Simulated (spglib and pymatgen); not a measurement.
Total pair distribution g(r) of the ideal crystal, all pairs weighted alike, broadened by a Gaussian of σ = 0.08 Å:

```
r (Å) | g(r)
      2.1 |  0.00
      2.2 |  0.03
      2.3 | ### 0.56
      2.4 | ############# 2.39
      2.5 | ############## 2.47
      2.6 | #### 0.80
      2.7 | # 0.13
      2.8 | ##### 0.84
      2.9 | ########################## 4.58
      3.0 | ############################## 5.38
      3.1 | ######## 1.36
      3.2 | # 0.10
      3.3 | # 0.19
      3.4 | ## 0.33
      3.5 | # 0.12
      3.6 |  0.01
      3.7 |  0.05
      3.8 | ### 0.49
      3.9 | ###### 1.01
      4.0 | ### 0.58
      4.1 | ###### 1.10
      4.2 | ######### 1.66
      4.3 | #### 0.63
      4.4 | ## 0.44
      4.5 | #### 0.76
      4.6 | ## 0.33
      4.7 | ## 0.37
      4.8 | ######## 1.52
      4.9 | ######### 1.69
      5.0 | ######### 1.68
      5.1 | ###################### 3.86
      5.2 | ############### 2.63
      5.3 | #### 0.73
      5.4 | ### 0.52
      5.5 | # 0.16
      5.6 |  0.01
      5.7 |  0.06
      5.8 | #### 0.66
      5.9 | ######### 1.57
      6.0 | ##### 0.88
```

Pick the candidate that matches the pair distribution.
(A) Tb(TiGa2)2, I4/mmm (No. 139), a = b = 6.7851 Å, c = 5.4473 Å, α = β = γ = 90.00°
(B) TbGa5Co, P4/mmm (No. 123), a = b = 4.1768 Å, c = 6.7782 Å, α = β = γ = 90.00°
(C) Tb3GaC, Pm-3m (No. 221), a = b = c = 4.8714 Å, α = β = γ = 90.00°
(D) Tb2GaNi2, Immm (No. 71), a = 4.1844 Å, b = 5.3164 Å, c = 8.2109 Å, α = β = γ = 90.00°

B, TbGa5Co, P4/mmm (No. 123), a = b = 4.1768 Å, c = 6.7782 Å, α = β = γ = 90.00°

Other candidates: Tb(TiGa2)2, DFT-relaxed, Materials Project mp-1025253; Tb2GaNi2, DFT-relaxed, Materials Project mp-1207034; Tb3GaC, DFT-relaxed, Materials Project mp-1206878.

The structure is the DFT-relaxed one (GGA, GGA+U or r2SCAN) of Materials Project entry mp-1025288. (spglib and pymatgen; tolerance 0.01 Å.)
